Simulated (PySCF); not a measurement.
Gas-phase reaction: 2 GaF + 2 F2O → 2 GaF3 + O2

Energies from PySCF (xtb for GFN2), thermal terms from the rigid-rotor harmonic-oscillator model, ideal gas at 1 bar. † marks an energy on the PBE0/def2-TZVP geometry and frequencies; other levels use their own. Open shells (unrestricted): O2 (multiplicity 3); the rest are closed-shell singlets. GFN2 has no spin-polarisation term. B3LYP is the form with VWN-RPA correlation. Ga: all electrons, no relativistic terms. The harmonic model lacks anharmonicity and excited electronic states, which grow with temperature; levels with a mode under 35 cm⁻¹ are left out.

ΔH° and ΔS° at 298 K: B3LYP/def2-TZVP† -1286 kJ, -157 J/K; BLYP/def2-TZVP† -1190 kJ, -157 J/K; GFN2-xTB -745 kJ, -130 J/K.

Q: With the heat capacities included, give log10 K (1 bar) at 500, 800, 1600, 2000, 2500 K from B3LYP/def2-TZVP†, BLYP/def2-TZVP†, GFN2-xTB.

A: 
```
T (K)  B3LYP/def2-TZVP†  BLYP/def2-TZVP†  GFN2-xTB
-----  ----------------  ---------------  --------
500               126.2            116.1      71.2
800                75.9             69.7      42.2
1600               34.3             31.2      18.2
2000               26.0             23.5      13.5
2500               19.4             17.4       9.7
```
